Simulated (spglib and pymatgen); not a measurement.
CsOsNO₃: one structure

```
CsOsNO3
1.0
    8.61371     0.00000     0.00000
    0.00000     7.46518     0.00000
    0.00000     0.00000     8.30617
Cs Os N O
4 4 4 12
Direct
  0.63113   0.25000   0.15315
  0.36887   0.75000   0.84685
  0.86887   0.75000   0.65315
  0.13113   0.25000   0.34685
  0.88007   0.75000   0.15645
  0.11993   0.25000   0.84355
  0.61993   0.25000   0.65645
  0.38007   0.75000   0.34355
  0.71409   0.75000   0.04488
  0.28591   0.25000   0.95512
  0.78591   0.25000   0.54488
  0.21409   0.75000   0.45512
  0.03819   0.75000   0.02170
  0.96181   0.25000   0.97830
  0.46181   0.25000   0.52170
  0.53819   0.75000   0.47830
  0.87904   0.55559   0.27792
  0.12096   0.44441   0.72208
  0.62096   0.44441   0.77792
  0.37904   0.55559   0.22208
  0.37904   0.94441   0.22208
  0.62096   0.05559   0.77792
  0.12096   0.05559   0.72208
  0.87904   0.94441   0.27792
```

What is the symmetry of this crystal? Give space group, standard cell and sites.

Orthorhombic, point group mmm, Pearson symbol oP24; the primitive cell holds 24 atoms. Sites, in one of the equivalent choices of origin:

Space group Pnma (No. 62); a = 8.6137 Å, b = 7.4652 Å, c = 8.3062 Å, α = β = γ = 90.00°

```json
[
 {"atom": "Cs", "site": "4c", "symmetry": ".m.", "x": "0.1311", "y": "0.2500", "z": "0.3468"},
 {"atom": "Os", "site": "4c", "symmetry": ".m.", "x": "0.1199", "y": "0.2500", "z": "0.8436"},
 {"atom": "N", "site": "4c", "symmetry": ".m.", "x": "0.2141", "y": "0.7500", "z": "0.4551"},
 {"atom": "O", "site": "4c", "symmetry": ".m.", "x": "0.0382", "y": "0.7500", "z": "0.0217"},
 {"atom": "O", "site": "8d", "symmetry": "1", "x": "0.1210", "y": "0.0556", "z": "0.7221"}
]
```

Structure: Materials Project mp-561383, relaxed with DFT. Analysis: spglib and pymatgen, 0.01 Å.
